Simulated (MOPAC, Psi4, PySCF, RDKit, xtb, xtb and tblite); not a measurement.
Two geometries of SMILES N#CCCC(=O)O, relaxed at GFN2-xTB with one dihedral held; other torsions can differ between them too.

Structure A

```
12

N      1.4777    -2.0713     1.1884
C      1.4130    -1.0785     0.6269
C      1.3120     0.1688    -0.0900
C     -0.0618     0.2955    -0.7665
C     -1.1415     0.3556     0.2940
O     -1.2174     1.1979     1.1459
O     -2.0127    -0.6457     0.1734
H      2.1087     0.2099    -0.8371
H      1.4472     0.9893     0.6209
H     -0.2539    -0.5517    -1.4249
H     -0.0916     1.2228    -1.3412
H     -2.6850    -0.6103     0.8727
```

Structure B

```
12

N     -1.6555    -2.1104     1.1133
C     -1.5309    -1.1033     0.5888
C     -1.3682     0.1566    -0.0956
C      0.0339     0.2792    -0.6978
C      1.1444     0.3484     0.3289
O      2.3080     0.4461     0.0502
O      0.7010     0.3115     1.5876
H     -2.1175     0.2133    -0.8901
H     -1.5501     0.9632     0.6188
H      0.2495    -0.5703    -1.3511
H      0.1020     1.1820    -1.3098
H      1.4427     0.3332     2.2123
```

### Question
Which is lower in energy at the level DF-MP2 (frozen core)/cc-pVTZ // GFN2-xTB run with Psi4 1.11, and by how much?

### Answer
A is lower, by 0.68 kcal/mol (dihedral C3–C4–C5–O6: 60° in A, 180° in B).

E(B) − E(A) in kcal/mol at the other levels, on the same two geometries: GFN2-xTB (xtb and tblite) 0.65; MMFF94 // GFN2-xTB (RDKit) 1.41; B3LYP/def2-TZVP // GFN2-xTB (Psi4) 0.87; B3LYP-D3(BJ)/def2-TZVP // GFN2-xTB (Psi4) 0.80; PBE/def2-TZVP // GFN2-xTB (Psi4) 0.79; PBE-D3(BJ)/def2-TZVP // GFN2-xTB (Psi4) 0.75; r2SCAN/def2-TZVP // GFN2-xTB (Psi4) 0.54; HF/cc-pVTZ // GFN2-xTB (Psi4) 0.93; UFF // GFN2-xTB (RDKit) 1.62; AM1, restricted, heats of formation // GFN2-xTB (MOPAC) 0.78; PM7, restricted, heats of formation // GFN2-xTB (MOPAC) 0.19; GFN1-xTB // GFN2-xTB (xtb) 0.18; restricted B3LYP/6-31G*, spherical d, density fitting // GFN2-xTB (PySCF) 0.72; restricted Hartree-Fock/3-21G // GFN2-xTB (PySCF) -0.49; restricted B3LYP/3-21G // GFN2-xTB (PySCF) -0.55; restricted LDA (SVWN5)/6-31G*, spherical d, density fitting // GFN2-xTB (PySCF) -0.25.
